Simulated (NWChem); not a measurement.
```json
[
 {"": "A", "SMILES": "O([Si]O)C", "formula": "CH4O2Si, singlet", "geometry optimised at": "PBE0/def2-SVP"},
 {"": "B", "SMILES": "C[O][Pb][OH]", "formula": "CH4O2Pb, singlet", "geometry optimised at": "PBE0/def2-SVP"},
 {"": "C", "SMILES": "C[O][Ge][OH]", "formula": "CH4GeO2, singlet", "geometry optimised at": "PBE0/def2-SVP"},
 {"": "D", "SMILES": "[CH3][Al]([CH3])[Cl]", "formula": "C2H6AlCl", "geometry optimised at": "PBE0/def2-SVP"}
]
```

Question: Rank by vertical ionisation energy (ΔSCF), lowest first, as NWChem gives it at PBE/def2-SVP; def2 core potentials past Kr. Flexible species stand in one conformer each, which need not be the lowest.

Answer: B (8.79 eV), A (9.09 eV), D (9.46 eV), C (9.79 eV)
